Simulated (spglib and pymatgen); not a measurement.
## BaHg11 structure problem

Space group Pm-3m (No. 221); a = b = c = 9.996 Å, α = β = γ = 90.00°

```tsv
atom	site	symmetry	x	y	z
Ba	3d	4/mm.m	0.0000	0.0000	0.5000
Hg	1b	m-3m	0.5000	0.5000	0.5000
Hg	8g	.3m	0.1533	0.1533	0.1533
Hg	12i	m.m2	0.0000	0.3453	0.3453
Hg	12j	m.m2	0.2674	0.2674	0.5000
```

**Question.** Which reflections appear in the electron diffraction pattern down [101]?

**Answer.** one of each Friedel pair, out to 0.49 1/Å (kinematic intensities, thin crystal, no double diffraction; above 0.5 % of the strongest):

| hkl | g (1/Å) | d (Å) | I (%) |
|---|---|---|---|
| 1 2 -1 | 0.245 | 4.081 | 0.6 |
| 1 -2 -1 | 0.245 | 4.081 | 0.6 |
| 2 0 -2 | 0.283 | 3.534 | 0.6 |
| 030 | 0.300 | 3.332 | 3.0 |
| 1 3 -1 | 0.332 | 3.014 | 34 |
| 1 -3 -1 | 0.332 | 3.014 | 34 |
| 2 2 -2 | 0.347 | 2.886 | 100 |
| 2 -2 -2 | 0.347 | 2.886 | 100 |
| 040 | 0.400 | 2.499 | 16 |
| 2 3 -2 | 0.412 | 2.424 | 27 |
| 2 -3 -2 | 0.412 | 2.424 | 27 |
| 3 0 -3 | 0.424 | 2.356 | 82 |
| 1 4 -1 | 0.424 | 2.356 | 3.5 |
| 1 -4 -1 | 0.424 | 2.356 | 3.5 |
| 2 4 -2 | 0.490 | 2.040 | 1.4 |
| 2 -4 -2 | 0.490 | 2.040 | 1.4 |

Structure: Materials Project mp-1600, relaxed with DFT. Analysis: spglib and pymatgen, 0.01 Å.
